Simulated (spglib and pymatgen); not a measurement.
## Zr5AlPb3 structure problem

A powder of Zr₅AlPb₃ is hexagonal.

Simulated powder pattern, Cu Kα, λ = 1.54184 Å (kinematic, ideal powder, no thermal factors, no anomalous dispersion; the 18 strongest lines at most, above 1 %, up to 2θ = 90°):

| 2θ (°) | I/Imax (%) |
|---|---|
| 11.58 | 17 |
| 20.13 | 17 |
| 25.12 | 48 |
| 30.01 | 34 |
| 34.52 | 100 |
| 35.24 | 90 |
| 36.40 | 97 |
| 38.32 | 14 |
| 45.43 | 46 |
| 46.94 | 18 |
| 51.56 | 20 |
| 56.23 | 25 |
| 64.00 | 12 |
| 64.30 | 17 |
| 66.65 | 25 |
| 69.09 | 18 |
| 73.70 | 21 |
| 82.63 | 15 |

Question: Index the lines and give the lattice centring and cell parameters.

Answer: Centring P, a = 8.8223 Å, b = 8.8223 Å, c = 5.9561 Å, α = 90.00°, β = 90.00°, γ = 120.00°. Lines: 11.58° (1 0 -1 0), 20.13° (1 1 -2 0), 25.12° (1 1 -2 1), 30.01° (0002), 34.52° (2 1 -3 1), 35.24° (3 0 -3 0), 36.40° (1 1 -2 2), 38.32° (2 0 -2 2), 45.43° (3 1 -4 1), 46.94° (3 0 -3 2), 51.56° (2 2 -4 2), 56.23° (2 1 -3 3), 64.00° (4 1 -5 2), 64.30° (3 1 -4 3), 66.65° (4 2 -6 1), 69.09° (5 0 -5 2), 73.70° (3 0 -3 4), 82.63° (4 2 -6 3). The structure behind the pattern has space group P6₃/mcm (No. 193); the lines alone need not fix it.

The structure is the DFT-relaxed one (GGA, GGA+U or r2SCAN) of Materials Project entry mp-1106219. (spglib and pymatgen; tolerance 0.01 Å.)
